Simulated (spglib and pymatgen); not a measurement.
## SrC2: one structure

Space group C2/c (No. 15); a = 7.058 Å, b = 4.432 Å, c = 7.789 Å, α = γ = 90.00°, β = 107.83°

```
atom  site  symmetry       x       y       z
----  ----  --------  ------  ------  ------
Sr      4e         2  0.0000  0.1788  0.2500
C       8f         1  0.2753  0.1469  0.0576
```

### Question
Treat the ions as point charges Sr +2, C -1: what are the Madelung potentials and the lattice sum per formula unit?

### Answer
Ewald energy -21.12 eV per SrC2 (-2038 kJ/mol). Potentials: Sr (4e) -16.67 V, C (8f) 4.45 V (zero of potential: the cell average). This is the point-charge term alone, without repulsion, polarisation or covalency.

Coordinates from mp-10497 of the Materials Project (computed, not measured). (spglib and pymatgen; tolerance 0.01 Å.)
